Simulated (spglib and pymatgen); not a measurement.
## YZnCuAs2: a form to analyse

A powder of YZnCuAs2 is trigonal.

Simulated powder pattern, Cu Kα, λ = 1.54184 Å (kinematic, ideal powder, no thermal factors, no anomalous dispersion; the 18 strongest lines at most, above 1 %, up to 2θ = 90°):

```json
[
 {"2θ (°)": "24.97", "I/Imax (%)": "10"},
 {"2θ (°)": "26.46", "I/Imax (%)": "5.8"},
 {"2θ (°)": "28.32", "I/Imax (%)": "96"},
 {"2θ (°)": "36.70", "I/Imax (%)": "98"},
 {"2θ (°)": "40.16", "I/Imax (%)": "12"},
 {"2θ (°)": "43.97", "I/Imax (%)": "100"},
 {"2θ (°)": "47.87", "I/Imax (%)": "48"},
 {"2θ (°)": "52.06", "I/Imax (%)": "5.2"},
 {"2θ (°)": "53.13", "I/Imax (%)": "16"},
 {"2θ (°)": "58.57", "I/Imax (%)": "24"},
 {"2θ (°)": "61.06", "I/Imax (%)": "19"},
 {"2θ (°)": "67.02", "I/Imax (%)": "17"},
 {"2θ (°)": "71.36", "I/Imax (%)": "13"},
 {"2θ (°)": "72.51", "I/Imax (%)": "4.7"},
 {"2θ (°)": "75.43", "I/Imax (%)": "15"},
 {"2θ (°)": "76.05", "I/Imax (%)": "22"},
 {"2θ (°)": "80.85", "I/Imax (%)": "16"},
 {"2θ (°)": "83.68", "I/Imax (%)": "18"}
]
```

**Question.** Assign Miller indices and find the cell.

**Answer.** Centring P, a = b = 4.1182 Å, c = 6.7360 Å, α = β = 90.00°, γ = 120.00°. Lines: 24.97° (1 0 -1 0), 26.46° (0002), 28.32° (0 1 -1 1)+(1 0 -1 1), 36.70° (0 1 -1 2)+(1 0 -1 2), 40.16° (0003), 43.97° (1 1 -2 0), 47.87° (1 0 -1 3)+(0 1 -1 3), 52.06° (1 1 -2 2), 53.13° (2 0 -2 1)+(0 2 -2 1), 58.57° (2 0 -2 2)+(0 2 -2 2), 61.06° (1 1 -2 3), 67.02° (0 2 -2 3)+(2 0 -2 3), 71.36° (1 2 -3 1)+(2 1 -3 1), 72.51° (1 1 -2 4), 75.43° (0 1 -1 5)+(1 0 -1 5), 76.05° (1 2 -3 2)+(2 1 -3 2), 80.85° (3 0 -3 0), 83.68° (2 1 -3 3)+(1 2 -3 3). The structure behind the pattern has space group P3m1 (No. 156); the lines alone need not fix it.

The structure is the DFT-relaxed one (GGA, GGA+U or r2SCAN) of Materials Project entry mp-1215694. Analysis: spglib and pymatgen, 0.01 Å.
